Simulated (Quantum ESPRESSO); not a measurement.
Rb$_{2}$LiLaCl$_{6}$, space group Fm-3m (No. 225):

```
LaLiRb2Cl6
1.0
    0.00000     5.36482     5.36482
    5.36482     0.00000     5.36482
    5.36482     5.36482     0.00000
Rb Li La Cl
2 1 1 6
Direct
  0.75000   0.75000   0.75000
  0.25000   0.25000   0.25000
  0.50000   0.50000   0.50000
  0.00000   0.00000   0.00000
  0.74210   0.25790   0.25790
  0.25790   0.74210   0.74210
  0.25790   0.74210   0.25790
  0.74210   0.25790   0.74210
  0.25790   0.25790   0.74210
  0.74210   0.74210   0.25790
```
Geometry: a computed entry of the Materials Project; it was not checked against measured cells. It is Rb2LiLaCl6 in Fm-3m; whether this form has been observed was not checked. Stability against distortions was not tested. The run has no spin polarisation.

```json
[
 {"site": "Rb", "Wyckoff letter": "c", "site symmetry": "-43m"},
 {"site": "Li", "Wyckoff letter": "b", "site symmetry": "m-3m"},
 {"site": "La", "Wyckoff letter": "a", "site symmetry": "m-3m"},
 {"site": "Cl", "Wyckoff letter": "e", "site symmetry": "4mm"}
]
```

Cores are frozen. Against all-electron runs on small test molecules, this scheme's |Vzz| missed by −3 to −9 % on Cl.

**Question.** Where does symmetry force the field gradient to vanish or to be axial, and what does the PAW reconstruction of the field gradient on a scalar-relativistic PBE ground state (a modified build of Quantum ESPRESSO, JTH datasets) give?

**Answer.** 
| site | by symmetry | Vzz (a.u.) | η_Q |
|---|---|---|---|
| Rb | vanishes (cubic site) | 0 | – |
| Li | vanishes (cubic site) | 0 | – |
| La | vanishes (cubic site) | 0 | – |
| Cl | axial, η = 0 (an axis of order 3 or more) | 0.264 | 0.00 |
